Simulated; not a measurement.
Input for the program: R-wB97X-V/def2-TZVPPD on PH3 (SMILES P) with ghost functions, monomers drawn apart or pushed together. Files ending in .json are basis or fitting sets from the Basis Set Exchange.

Input for the program:
```yaml
crystal:
  periodic: [false, false, false]
  atoms:
    - {symbol: P, position_ang: [0.22906964, 0.89452409, 0.17400230]}
    - {symbol: H, position_ang: [-0.26170783, -0.39410223, -0.14520130]}
    - {symbol: H, position_ang: [-1.05944408, 1.44542373, 0.37322003]}
    - {symbol: H, position_ang: [0.31329521, 1.31271095, -1.17919570]}
basis:
  gaussian:
    orbitals: def2-TZVPPD.json
    ghost_atoms:
      - {symbol: C, position_ang: [1.19845605, -0.47367279, 6.53899173]}
      - {symbol: C, position_ang: [-0.11542410, -0.93616165, 6.12412795]}
      - {symbol: N, position_ang: [-1.15223763, -1.29727369, 5.78300300]}
      - {symbol: H, position_ang: [1.79477316, -1.31081741, 6.90255095]}
      - {symbol: H, position_ang: [1.70510098, -0.01696205, 5.68820481]}
      - {symbol: H, position_ang: [1.10346257, 0.26406991, 7.33605547]}
hamiltonian:
  xc: {name: wB97X-V}
scf: {lower_state_search: off}
```

Output:

```
WARN dft: RAYON_NUM_THREADS=1 ignored (pool sized by the plan → 1); use --threads N
Functional definition: wB97X-V
these checks for a lower state are left out or cut short: stability, starts, cluster_reference, orbital_swaps, neighbouring_geometries, increment
integrals: 0.19 GiB planned
1147 factors; their error is unknown
integrals: 0.22 GiB planned
354 factors; integrals over basis functions are off by at most 3.6e-5 eV
mean field: 1.48 GiB planned
mean field evaluation 1: about -9335.8867 eV, gradient 7.0e0 eV
mean field evaluation 2: about -9336.0893 eV, gradient 3.2e0 eV
mean field evaluation 4: about -9336.1179 eV, gradient 1.8e-1 eV
mean field evaluation 8: about -9336.1234 eV, gradient 3.7e-2 eV
mean field -9336.12342898 eV, -343.0962077632 hartree, gradient 7.7e-6 eV, S^2 0.000000; 0 other end points of the search recorded, 0 dependent functions left out
reference -9336.12342736 eV, -343.0962077038 hartree; 9, 9 occupied and 252, 252 virtual orbitals, 1147 factors
Total energy: -9336.12342736 eV, -343.0962077038 hartree
Checks for a lower state left out: stability, starts, cluster_reference, orbital_swaps, neighbouring_geometries, increment
```

The run converged.

Cost: about 6 core-seconds (a rough figure).
